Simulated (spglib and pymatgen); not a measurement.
## Ca(AgGe)₂ in I4/mmm

Space group I4/mmm (No. 139); a = b = 4.3208 Å, c = 10.9129 Å, α = β = γ = 90.00°

```
atom  site  symmetry       x       y       z
----  ----  --------  ------  ------  ------
Ca      2a     4/mmm  0.0000  0.0000  0.0000
Ag      4d      -4m2  0.0000  0.5000  0.2500
Ge      4e       4mm  0.0000  0.0000  0.3903
```

Q: Decompose the zone-centre vibrations into irreducible representations and say which are IR or Raman active.

A: Point group 4/mmm, 5 atoms in the primitive cell, 15 modes. Γ = A1g + B1g + 2Eg + 3A2u + 3Eu. Acoustic: A2u + Eu. IR active: 2A2u + 2Eu. Raman active: A1g + B1g + 2Eg. Silent: none. (Labels as in phonopy's character tables, standard setting.)

The structure is the DFT-relaxed one (GGA, GGA+U or r2SCAN) of Materials Project entry mp-7878. Worked out with spglib and pymatgen to 0.01 Å.
